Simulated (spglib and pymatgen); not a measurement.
# Y₁₆Mg₃AlNi₄: a form to analyse

Data:

```cif
data_AlMg3Ni4Y16
_chemical_formula_sum 'Y16 Mg3 Al1 Ni4'
_space_group_name_H-M_alt 'P 1'
_space_group_IT_number 1
_cell_length_a 9.61631
_cell_length_b 9.61631
_cell_length_c 9.61631
_cell_angle_alpha 60.508
_cell_angle_beta 60.508
_cell_angle_gamma 60.508
loop_
_space_group_symop_operation_xyz
  'x, y, z'
loop_
_atom_site_label
_atom_site_type_symbol
_atom_site_fract_x
_atom_site_fract_y
_atom_site_fract_z
_atom_site_occupancy
Y1 Y 0.43520 0.06920 0.43520 1
Y2 Y 0.43520 0.43520 0.06920 1
Y3 Y 0.06920 0.43520 0.43520 1
Y4 Y 0.06480 0.43500 0.06480 1
Y5 Y 0.06480 0.06480 0.43500 1
Y6 Y 0.43500 0.06480 0.06480 1
Y7 Y 0.81370 0.18700 0.81370 1
Y8 Y 0.81370 0.81370 0.18700 1
Y9 Y 0.18700 0.81370 0.81370 1
Y10 Y 0.19000 0.80980 0.19000 1
Y11 Y 0.19000 0.19000 0.80980 1
Y12 Y 0.80980 0.19000 0.19000 1
Y13 Y 0.65300 0.65300 0.65300 1
Y14 Y 0.65065 0.65065 0.04480 1
Y15 Y 0.04480 0.65065 0.65065 1
Y16 Y 0.65065 0.04480 0.65065 1
Mg1 Mg 0.41995 0.41995 0.73450 1
Mg2 Mg 0.73450 0.41995 0.41995 1
Mg3 Mg 0.41995 0.73450 0.41995 1
Al1 Al 0.41830 0.41830 0.41830 1
Ni1 Ni 0.85730 0.85730 0.85730 1
Ni2 Ni 0.85780 0.85780 0.42610 1
Ni3 Ni 0.42610 0.85780 0.85780 1
Ni4 Ni 0.85780 0.42610 0.85780 1
```

Q: What is the symmetry of this crystal? Give space group, standard cell and sites.

A: Trigonal, point group 3m, Pearson symbol hR24; the primitive cell holds 24 atoms. Sites, in one of the equivalent choices of origin:

Space group R3m, hexagonal axes (No. 160); a = b = 9.690 Å, c = 23.464 Å, α = β = 90.00°, γ = 120.00°

| atom | site | symmetry | x | y | z |
|---|---|---|---|---|---|
| Y | 9b | .m | 0.1220 | 0.2440 | 0.3132 |
| Y | 9b | .m | 0.2468 | 0.1234 | 0.1882 |
| Y | 9b | .m | 0.5422 | 0.0845 | 0.2715 |
| Y | 9b | .m | 0.1267 | 0.2535 | 0.0633 |
| Y | 3a | 3m | 0.0000 | 0.0000 | 0.6530 |
| Y | 9b | .m | 0.5353 | 0.0706 | 0.1154 |
| Mg | 9b | .m | 0.2097 | 0.1048 | 0.5248 |
| Al | 3a | 3m | 0.0000 | 0.0000 | 0.4183 |
| Ni | 3a | 3m | 0.0000 | 0.0000 | 0.8573 |
| Ni | 9b | .m | 0.3789 | 0.1894 | 0.0472 |

Coordinates from mp-1216272 of the Materials Project (computed, not measured). Analysis: spglib and pymatgen, 0.01 Å.
